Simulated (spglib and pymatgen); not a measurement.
Simulated powder pattern, Co Kα, λ = 1.79026 Å (kinematic, ideal powder, no thermal factors, no anomalous dispersion; the 14 strongest lines at most, above 1 %, up to 2θ = 90°):

```json
[
 {"2θ (°)": "14.78", "I/Imax (%)": "15"},
 {"2θ (°)": "20.16", "I/Imax (%)": "28"},
 {"2θ (°)": "25.16", "I/Imax (%)": "12"},
 {"2θ (°)": "25.62", "I/Imax (%)": "100"},
 {"2θ (°)": "26.40", "I/Imax (%)": "50"},
 {"2θ (°)": "31.26", "I/Imax (%)": "11"},
 {"2θ (°)": "36.57", "I/Imax (%)": "11"},
 {"2θ (°)": "37.90", "I/Imax (%)": "8.8"},
 {"2θ (°)": "39.00", "I/Imax (%)": "11"},
 {"2θ (°)": "39.90", "I/Imax (%)": "10"},
 {"2θ (°)": "40.22", "I/Imax (%)": "30"},
 {"2θ (°)": "40.23", "I/Imax (%)": "9.8"},
 {"2θ (°)": "40.87", "I/Imax (%)": "8.6"},
 {"2θ (°)": "44.70", "I/Imax (%)": "12"}
]
```

Which structure gives this pattern?
A) Pr2(SO4)3, C2/c (No. 15), a = 21.6320 Å, b = 6.7194 Å, c = 6.9708 Å, α = γ = 90.00°, β = 107.16°
B) PdSCl, P2₁/m (No. 11), a = 7.8034 Å, b = 11.9931 Å, c = 9.3968 Å, α = γ = 90.00°, β = 109.95°
C) Ti(SO4)2, R3, hexagonal axes (No. 146), a = b = 8.3214 Å, c = 21.9998 Å, α = β = 90.00°, γ = 120.00°
D) PdS2O7, P2₁/c (No. 14), a = 5.1374 Å, b = 13.0672 Å, c = 9.5875 Å, α = γ = 90.00°, β = 120.99°

D, PdS2O7, P2₁/c (No. 14), a = 5.1374 Å, b = 13.0672 Å, c = 9.5875 Å, α = γ = 90.00°, β = 120.99°

Other candidates: Pr2(SO4)3, DFT-relaxed, Materials Project mp-1209756; Ti(SO4)2, DFT-relaxed, Materials Project mp-775149; PdSCl, DFT-relaxed, Materials Project mp-30099.

Coordinates from mp-1200503 of the Materials Project (computed, not measured). Analysis: spglib and pymatgen, 0.01 Å.
